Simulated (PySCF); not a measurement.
Gas-phase reaction: CCl2 + CCl4 → 2 CCl3

Energies from PySCF, thermal terms from the rigid-rotor harmonic-oscillator model, ideal gas at 1 bar. 'Table' is the NASA 1993 thermochemical table (part measured, part estimated). † marks an energy on the PBE0/def2-TZVP geometry and frequencies. CCSD(T) freezes the core. Open shells (unrestricted): CCl3 (multiplicity 2); the rest are closed-shell singlets. B3LYP is the form with VWN-RPA correlation. For this reaction the table lies outside the span of B3LYP, CCSD(T), M06-2X, MP2, PBE0, r2SCAN, ωB97M-V, ωB97X-V in their largest bases here; which side is off was not settled. CCSD(T) isn't extrapolated to the basis-set limit; its ΔH°(298 K) is -2.7 kJ in def2-SVP and 9.7 kJ in def2-TZVPP. The harmonic model lacks anharmonicity and excited electronic states, which grow with temperature; levels with a mode under 35 cm⁻¹ are left out. The table's entry may be an old estimate for CCl2, CCl3 (not checked at source). Warning, large T1 diagnostic: CCl2 (CCSD(T)/def2-SVP†, CCSD(T)/def2-TZVPP†).

log10 K (1 bar standard state):

```
T (K)  table  B3LYP/def2-TZVP†  CCSD(T)/def2-SVP†  CCSD(T)/def2-TZVPP†
-----  -----  ----------------  -----------------  -------------------
500     -0.8               3.7                1.8                  0.5
1000     0.0               2.6                1.6                  1.0
1600     0.3               2.1                1.5                  1.1
2000     0.4               2.0                1.5                  1.2
2500     0.4               1.9                1.5                  1.2
```
Ten kJ in ΔG° is worth 1.04 decades in K at 500 K and 0.21 at 2500 K.
